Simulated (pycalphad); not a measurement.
**Solubility of Sn in bcc Zr**

CALPHAD calculation (pycalphad, COST 507 light-alloy database (1999)), 1 atm. The data set is of 1999 and partly superseded. Diffusion is slow at the low end, where real alloys seldom reach equilibrium.

Each column gives the Sn content (at.%) of the matrix in two-phase equilibrium with that one phase alone, all others suspended, so the columns of phases that are not stable there are metastable solubilities; "dissolved" means that the alloy named is a single phase.

| T (K) | against SNZR4 | against SN3ZR5 | stable phases of Zr-12Sn (at.%) |
|---|---|---|---|
| 1260 | 3.2 | 5.3 | bcc + SNZR4 |
| 1360 | 5.1 | 7.0 | bcc + SNZR4 |
| 1470 | 7.5 | 8.8 | bcc + SNZR4 |
| 1580 | 10 | 11 | bcc + SNZR4 |
| 1680 | dissolved | dissolved | bcc |
| 1790 | dissolved | dissolved | bcc |
| 1890 | dissolved | dissolved | bcc |

Database names, with the compositions (at.%) that they take in these runs: SNZR4: Zr 80 Sn 20; SN3ZR5: Zr 62 Sn 38.
